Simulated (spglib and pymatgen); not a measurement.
## La₂Pd₂Pb: a form to analyse

```cif
data_La4Pb2Pd4
_chemical_formula_sum 'La4 Pd4 Pb2'
_space_group_name_H-M_alt 'P4/mbm'
_space_group_IT_number 127
_space_group_name_Hall '-P 4 2ab'
_cell_length_a 8.07943
_cell_length_b 8.07943
_cell_length_c 3.87778
_cell_angle_alpha 90.000
_cell_angle_beta 90.000
_cell_angle_gamma 90.000
loop_
_atom_site_label
_atom_site_type_symbol
_atom_site_symmetry_multiplicity
_atom_site_Wyckoff_symbol
_atom_site_fract_x
_atom_site_fract_y
_atom_site_fract_z
_atom_site_occupancy
La1 La 4 h 0.32127 0.17873 0.50000 1
Pd1 Pd 4 g 0.12293 0.37707 0.00000 1
Pb1 Pb 2 a 0.00000 0.00000 0.00000 1
```

Question: List the strongest reflections for neutron radiation (λ = 1.5401 Å).

Answer: Simulated powder pattern, neutron, λ = 1.5401 Å (kinematic, ideal powder, no thermal factors, coherent scattering alone; the 30 strongest lines at most, above 1 %, up to 2θ = 90°):

| 2θ (°) | d (Å) | I/Imax (%) | hkl |
|---|---|---|---|
| 31.28 | 2.857 | 19 | (220) |
| 31.96 | 2.798 | 57 | (201) |
| 33.87 | 2.644 | 100 | (211) |
| 35.08 | 2.555 | 58 | (310) |
| 40.20 | 2.241 | 12 | (320) |
| 42.32 | 2.133 | 11 | (311) |
| 46.28 | 1.960 | 16 | (410) |
| 46.80 | 1.939 | 25 | (002) |
| 52.25 | 1.749 | 23 | (411) |
| 53.55 | 1.709 | 22 | (331) |
| 57.37 | 1.604 | 13 | (222) |
| 59.81 | 1.545 | 47 | (312) |
| 63.34 | 1.467 | 40 | (511) |
| 63.36 | 1.466 | 12 | (322) |
| 65.25 | 1.428 | 10 | (440) |
| 66.78 | 1.399 | 20 | (521) |
| 67.52 | 1.386 | 10 | (530) |
| 67.93 | 1.378 | 18 | (412) |
| 69.76 | 1.347 | 10 | (600) |
| 70.14 | 1.340 | 16 | (441) |
| 70.87 | 1.328 | 8.2 | (610) |
| 71.27 | 1.322 | 9.6 | (422) |
| 77.44 | 1.231 | 14 | (203) |
| 78.50 | 1.217 | 26 | (213) |
| 78.79 | 1.213 | 23 | (621) |
| 84.08 | 1.150 | 15 | (442) |
| 86.17 | 1.127 | 15 | (532) |
| 87.87 | 1.110 | 14 | (720) |
| 88.25 | 1.106 | 16 | (602) |
| 89.29 | 1.096 | 13 | (612) |

Structure: Materials Project mp-20301, relaxed with DFT. (spglib and pymatgen; tolerance 0.01 Å.)
